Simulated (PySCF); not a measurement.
2,3-dichlorobuta-1,3-diene (C4H4Cl2), SMILES C=C(C(Cl)=C)Cl.

Coordinates come from a B3LYP-D3(BJ)/def2-SVP optimisation. Other conformers were not sampled.

Level of theory: PySCF with PBE/def2-TZVP.

Isolated molecule, no solvent.

**Question.** Estimate the frontier levels, gap, dipole moment and polarisability. (Estimate from the structure and the level; the computed values follow.)

**Answer.** 
highest occupied level: -6.27 eV
lowest empty level: -2.51 eV
orbital gap: 3.75 eV
dipole moment: 0.00 D
quadrupole, principal values (traceless, Buckingham form, about the centre of nuclear charge): -4.98, -2.63, 7.61 D·Å
mean static polarisability: 76.0 bohr³ (11.26 Å³)
polarisability, principal values: 43.1, 85.9, 99.1 bohr³
